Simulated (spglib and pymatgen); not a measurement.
Total pair distribution g(r) of the ideal crystal, all pairs weighted alike, broadened by a Gaussian of σ = 0.08 Å:

```tsv
r (Å)	g(r)
2.3	0.00
2.4	0.03
2.5	0.54
2.6	2.16
2.7	2.22
2.8	1.02
2.9	0.41
3.0	1.32
3.1	3.45
3.2	4.01
3.3	2.92
3.4	1.08
3.5	0.23
3.6	0.41
3.7	0.55
3.8	0.93
3.9	0.85
4.0	0.22
4.1	0.02
4.2	0.17
4.3	0.66
4.4	1.00
4.5	1.74
4.6	1.56
4.7	0.35
4.8	0.09
4.9	0.31
5.0	0.66
5.1	0.84
5.2	0.90
5.3	1.19
5.4	1.38
5.5	1.90
5.6	2.32
5.7	2.04
5.8	1.69
5.9	0.94
6.0	0.30
```

**Question.** Pick the candidate that matches the pair distribution.
A) HoCuSb2, P4/nmm, origin choice 1 (No. 129), a = b = 4.2849 Å, c = 9.7975 Å, α = β = γ = 90.00°
B) HoBRh3, Pm-3m (No. 221), a = b = c = 4.1659 Å, α = β = γ = 90.00°
C) SmSbRh, Pnma (No. 62), a = 7.3234 Å, b = 4.5958 Å, c = 7.8461 Å, α = β = γ = 90.00°
D) HoSbRh, Pnma (No. 62), a = 7.1166 Å, b = 4.5375 Å, c = 7.7719 Å, α = β = γ = 90.00°

**Answer.** D, HoSbRh, Pnma (No. 62), a = 7.1166 Å, b = 4.5375 Å, c = 7.7719 Å, α = β = γ = 90.00°

Other candidates: HoBRh3, DFT-relaxed, Materials Project mp-3710; HoCuSb2, DFT-relaxed, Materials Project mp-21015; SmSbRh, DFT-relaxed, Materials Project mp-1208896.

The structure is the DFT-relaxed one (GGA, GGA+U or r2SCAN) of Materials Project entry mp-1212118. Worked out with spglib and pymatgen to 0.01 Å.
